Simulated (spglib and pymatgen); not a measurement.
Zn(BH4)2 in I4₁22

Space group I4₁22 (No. 98); a = 6.903 Å, b = 6.903 Å, c = 11.972 Å, α = 90.00°, β = 90.00°, γ = 90.00°

```json
[
 {"atom": "Zn", "site": "4a", "symmetry": "2.22", "x": "0.0000", "y": "0.0000", "z": "0.0000"},
 {"atom": "B", "site": "8f", "symmetry": ".2.", "x": "0.0608", "y": "0.7500", "z": "0.1250"},
 {"atom": "H", "site": "16g", "symmetry": "1", "x": "0.0504", "y": "0.2506", "z": "0.0444"},
 {"atom": "H", "site": "16g", "symmetry": "1", "x": "0.1629", "y": "0.6096", "z": "0.1114"}
]
```

### Question
How many optical modes are there at Γ, of which symmetry, and which show in IR and Raman spectra?

### Answer
Point group 422, 22 atoms in the primitive cell, 66 modes. Γ = 7A1 + 9A2 + 8B1 + 8B2 + 17E. Acoustic: A2 + E. IR active: 8A2 + 16E. Raman active: 7A1 + 8B1 + 8B2 + 16E. Silent: none. (Labels as in phonopy's character tables, standard setting.)

The structure is the DFT-relaxed one (GGA, GGA+U or r2SCAN) of Materials Project entry mp-1191586. (spglib and pymatgen; tolerance 0.01 Å.)
